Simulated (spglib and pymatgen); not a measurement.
Space group Pm-3n (No. 223); a = b = c = 5.1771 Å, α = β = γ = 90.00°

```csv
atom,site,symmetry,x,y,z
Ti,6c,-4m.2,0.0000,0.5000,0.2500
Hg,2a,m-3.,0.0000,0.0000,0.0000
```

Task: List all atoms of the conventional cell.

Result: 8 atoms, in fractional coordinates:

```
atom       x       y       z
----  ------  ------  ------
Ti    0.0000  0.5000  0.2500
Ti    0.0000  0.5000  0.7500
Ti    0.2500  0.0000  0.5000
Ti    0.5000  0.2500  0.0000
Ti    0.5000  0.7500  0.0000
Ti    0.7500  0.0000  0.5000
Hg    0.0000  0.0000  0.0000
Hg    0.5000  0.5000  0.5000
```

Coordinates from mp-2354 of the Materials Project (computed, not measured). Worked out with spglib and pymatgen to 0.01 Å.
